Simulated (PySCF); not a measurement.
B(H)(Me)(SMe), SMILES CBSC (C2H7BS), singlet (PBE0/def2-SVP optimised geometry):

```
11

B      0.846    -0.119     0.000
H      2.056    -0.119     0.000
C     -0.021    -1.426     0.000
H     -0.687    -1.456     0.880
H      0.583    -2.345     0.000
H     -0.687    -1.456    -0.880
S      0.188     1.531     0.000
C     -1.618     1.338     0.000
H     -1.957     0.801    -0.896
H     -2.056     2.345    -0.001
H     -1.957     0.803     0.897
```

Level of theory: PBE0/def2-TZVP (PySCF 2.14.0).

Q: What are the frontier orbital energies and the dipole moment?

A: HOMO-2 -9.02 eV, HOMO-1 -8.43 eV, HOMO -7.50 eV, LUMO -0.68 eV, LUMO+1 0.57 eV; dipole moment 1.98 D.

On the same geometry PBE/def2-TZVP in PySCF gives HOMO-2 -7.64 eV, HOMO-1 -7.16 eV, HOMO -6.37 eV, LUMO -1.61 eV, LUMO+1 -0.28 eV; dipole moment 1.98 D.

Meta-Löwdin charges at PBE0/def2-TZVP: B1 -0.07, H2 0.02, C3 -0.46, H4 0.13, H5 0.13, H6 0.13, S7 0.12, C8 -0.41, H9 0.13, H10 0.14, H11 0.13.
